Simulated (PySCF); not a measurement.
Gas-phase reaction: 2 TiCl3NH2 + Cl2 ⇌ 2 TiCl4 + 2 H2 + 2 N

Method: PySCF energies plus ideal-gas RRHO corrections (1 bar). † marks an energy on the PBE0/def2-TZVP geometry and frequencies. CCSD(T) freezes the core. Open shells (unrestricted): N (multiplicity 4); the rest are closed-shell singlets. TiCl3NH2: computed as isolated molecules; such fragments, hydroxides, amides, oligomers or adducts are transient or little studied in the gas. CCSD(T) isn't extrapolated to the basis-set limit. The harmonic model lacks anharmonicity and excited electronic states, which grow with temperature; levels with a mode under 35 cm⁻¹ are left out. Soft modes under 120 cm⁻¹ make the harmonic entropy rough for TiCl3NH2, TiCl4. Warning, large T1 diagnostic: TiCl4, TiCl3NH2 (CCSD(T)/def2-SVP†).

ΔH° and ΔS° at 298 K: BLYP/def2-TZVP† 757 kJ, 269 J/K; CCSD(T)/def2-SVP† 593 kJ, 269 J/K; HF/def2-TZVP† 227 kJ, 269 J/K.

Q: With the heat capacities included, give log10 K (1 bar) at 600, 1000, 1200, 1600, 2500 K from BLYP/def2-TZVP†, CCSD(T)/def2-SVP†, HF/def2-TZVP†.

A: 
| T (K) | BLYP/def2-TZVP† | CCSD(T)/def2-SVP† | HF/def2-TZVP† |
|---|---|---|---|
| 600 | -51.6 | -37.3 | -5.4 |
| 1000 | -25.0 | -16.4 | 2.7 |
| 1200 | -18.3 | -11.1 | 4.8 |
| 1600 | -10.0 | -4.6 | 7.3 |
| 2500 | -1.1 | 2.4 | 10.0 |
